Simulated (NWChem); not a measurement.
|  | SMILES | formula | geometry optimised at |
|---|---|---|---|
| A | FC1=CO[Si@H]1Cl | C2H2ClFOSi | PBE-D3(BJ)/def2-SVP |
| B | [GaH]([SiH3])[SiH3] | GaSi2H7 | B3LYP/6-31G* (spherical d) |
| C | F[Si](F)(S)S | SiH2S2F2 | PBE0/def2-SVP |
| D | [NH2][Al]([NH2])[OH] | AlN2H5O | PBE-D3(BJ)/def2-SVP |

Problem. Rank by dipole moment, lowest first, as NWChem gives it at PBE/def2-SVP. Flexible species stand in one conformer each, which need not be the lowest.

Solution. B (0.06 D), A (0.85 D), D (1.61 D), C (2.21 D)
